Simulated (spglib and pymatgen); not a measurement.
**ZrCu$_{4}$Ag: one structure**

An unreduced description of a crystal follows.

```
CELL_PARAMETERS angstrom
      3.46485     0.00000     3.46485
      6.92970     6.92970     6.92970
     -3.46485    -3.46485     0.00000
ATOMIC_POSITIONS crystal
  Ag 0.33890 0.44304 0.16433
  Cu 0.33890 0.06854 0.16433
  Cu 0.83690 0.06854 0.16433
  Cu 0.33890 0.06854 0.66633
  Cu 0.84090 0.56654 0.66233
  Zr 0.33890 0.69304 0.16433
```

### Question
Determine the space group and list the independent atoms.

### Answer
Cubic, point group -43m, Pearson symbol cF24; the primitive cell holds 6 atoms. Sites, in one of the equivalent choices of origin:

Space group F-43m (No. 216); a = 6.930 Å, b = 6.930 Å, c = 6.930 Å, α = 90.00°, β = 90.00°, γ = 90.00°

```json
[
 {"atom": "Zr", "site": "4d", "symmetry": "-43m", "x": "0.7500", "y": "0.7500", "z": "0.7500"},
 {"atom": "Cu", "site": "16e", "symmetry": ".3m", "x": "0.3745", "y": "0.3745", "z": "0.3745"},
 {"atom": "Ag", "site": "4a", "symmetry": "-43m", "x": "0.0000", "y": "0.0000", "z": "0.0000"}
]
```

Structure: Materials Project mp-1070869, relaxed with DFT. (spglib and pymatgen; tolerance 0.01 Å.)
